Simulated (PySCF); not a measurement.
Gas-phase reaction: 5 CH + C4H10 (n-butane) = 3 C3H5 (allyl)

Computed with PySCF (xtb for GFN2) and rigid-rotor harmonic-oscillator thermochemistry at 1 bar. The comparison is the NASA 1993 polynomial table, which mixes measured and estimated data. † marks an energy on the PBE0/def2-TZVP geometry and frequencies; other levels use their own. 6-31G* has spherical d functions here. Open shells (unrestricted): CH (multiplicity 2), C3H5 (allyl) (multiplicity 2); the rest are closed-shell singlets. GFN2 has no spin-polarisation term. Spin-orbit splitting is ignored; it lowers the true energy and changes the entropy of CH. B3LYP is the form with VWN-RPA correlation. The table's entry may be an old estimate for CH, C3H5 (allyl) (not checked at source). Warning, spin contamination: CH (BLYP/def2-TZVP†, M06-2X/def2-TZVP†, PBE/def2-SVP, PBE/def2-TZVP†, PBE0/def2-SVP†, PBE0/def2-TZVP, LDA/def2-TZVP†, ωB97M-V/def2-TZVP†, ωB97X-V/def2-TZVP†).

```csv
level,"ΔH°(298 K), kJ"
table,-2353.9
B3LYP/6-31G*,?
BLYP/def2-TZVP†,?
GFN2-xTB,-2668.9
M06-2X/def2-TZVP†,-2359.8
PBE/def2-SVP,-2555.8
PBE/def2-TZVP†,-2508.3
PBE0/def2-SVP†,-2493.4
PBE0/def2-TZVP,?
LDA/def2-TZVP†,?
ωB97M-V/def2-TZVP†,-2352.8
ωB97X-V/def2-TZVP†,-2344.5
```

Problem. Some entries are withheld; supply them.

Solution. 
- B3LYP/6-31G*, ΔH°(298 K), kJ: -2374.8
- BLYP/def2-TZVP†, ΔH°(298 K), kJ: -2372.1
- PBE0/def2-TZVP, ΔH°(298 K), kJ: -2447.9
- LDA/def2-TZVP†, ΔH°(298 K), kJ: -2801.2
